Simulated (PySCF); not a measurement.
Gas-phase reaction: 5 BHCl2 → 2 BH2 + HCl + 3 BCl3

Computed with PySCF (xtb for GFN2) and rigid-rotor harmonic-oscillator thermochemistry at 1 bar. S°(298 K) at PBE0/def2-TZVP differs from the NASA 1993 table for BH2 (+14 J/mol/K); whether the harmonic model or the table's entry is off was not settled. † marks an energy on the PBE0/def2-TZVP geometry and frequencies; other levels use their own. 6-31G* has spherical d functions here. Open shells (unrestricted): BH2 (multiplicity 2); the rest are closed-shell singlets. GFN2 has no spin-polarisation term. B3LYP is the form with VWN-RPA correlation. The harmonic model lacks anharmonicity and excited electronic states, which grow with temperature; levels with a mode under 35 cm⁻¹ are left out.

ΔH° and ΔS° at 298 K: B3LYP/6-31G* 621 kJ, 103 J/K; GFN2-xTB 754 kJ, 111 J/K; HF/def2-TZVP† 493 kJ, 103 J/K; M06-2X/def2-TZVP† 594 kJ, 103 J/K; PBE/def2-SVP 602 kJ, 105 J/K; PBE/def2-TZVP† 594 kJ, 103 J/K.

Q: With the heat capacities included, give log10 K (1 bar) at 1000, 1200, 1800, 2000, 2500 K from B3LYP/6-31G*, GFN2-xTB, HF/def2-TZVP†, M06-2X/def2-TZVP†, PBE/def2-SVP, PBE/def2-TZVP†.

A: 
```
T (K)  B3LYP/6-31G*  GFN2-xTB  HF/def2-TZVP†  M06-2X/def2-TZVP†  PBE/def2-SVP  PBE/def2-TZVP†
-----  ------------  --------  -------------  -----------------  ------------  --------------
1000          -26.5     -33.0          -19.8              -25.1         -25.5           -25.1
1200          -21.0     -26.4          -15.4              -19.9         -20.2           -19.8
1800          -11.9     -15.4           -8.2              -11.2         -11.4           -11.2
2000          -10.1     -13.2           -6.8               -9.4          -9.6            -9.4
2500           -6.9      -9.3           -4.2               -6.3          -6.5            -6.3
```
